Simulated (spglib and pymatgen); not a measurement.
Space group Pbcn (No. 60); a = 4.681 Å, b = 5.656 Å, c = 5.143 Å, α = β = γ = 90.00°

```json
[
 {"atom": "Zn", "site": "4c", "symmetry": ".2.", "x": "0.0000", "y": "0.1626", "z": "0.7500"},
 {"atom": "F", "site": "8d", "symmetry": "1", "x": "0.2315", "y": "0.1115", "z": "0.4194"}
]
```

Problem. Treat the ions as point charges Zn +2, F -1: what are the Madelung potentials and the lattice sum per formula unit?

Solution. Ewald energy -34.01 eV per ZnF2 (-3281 kJ/mol). Potentials: Zn (4c) -21.64 V, F (8d) 12.37 V (zero of potential: the cell average). This is the point-charge term alone, without repulsion, polarisation or covalency.

Coordinates from mp-7709 of the Materials Project (computed, not measured). (spglib and pymatgen; tolerance 0.01 Å.)
